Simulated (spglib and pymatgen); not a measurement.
The cell below is in an arbitrary setting: basis, origin, orientation and order of atoms are not standard.

```xyz
12
Lattice="-3.5141 12.1100 0.4289 -3.6021 -0.4339 -0.9235 -2.4349 11.7182 3.9924" Properties=species:S:1:pos:R:3 pbc="T T T"
Er    -6.9650    17.9298     2.6415
Er    -3.9465    12.2876     1.1070
Er    -5.4491     8.5225     1.1482
Er    -4.8655    14.5986     3.6061
F     -6.5896    15.6002     2.2717
F     -5.8245    10.8522     1.5180
F     -2.8060     5.2100    -0.0165
F     -3.5711     9.9580     0.7372
O     -5.0972     6.3385     0.8015
O     -4.2985    14.4716     1.4537
O     -7.3170    20.1138     2.9882
O     -4.5136    12.4146     3.2594
```

Problem. Reduce this cell to its standard setting and name the space group.

Solution. Trigonal, point group -3m, Pearson symbol hR6; the primitive cell holds 6 atoms. Sites, in one of the equivalent choices of origin:

Space group R-3m, hexagonal axes (No. 166); a = 3.7438 Å, b = 3.7438 Å, c = 18.6455 Å, α = 90.00°, β = 90.00°, γ = 120.00°

```tsv
atom	site	symmetry	x	y	z
Er	6c	3m	0.0000	0.0000	0.2586
O	6c	3m	0.0000	0.0000	0.3787
F	6c	3m	0.0000	0.0000	0.1305
```

Structure: Materials Project mp-1072193, relaxed with DFT. Analysis: spglib and pymatgen, 0.01 Å.
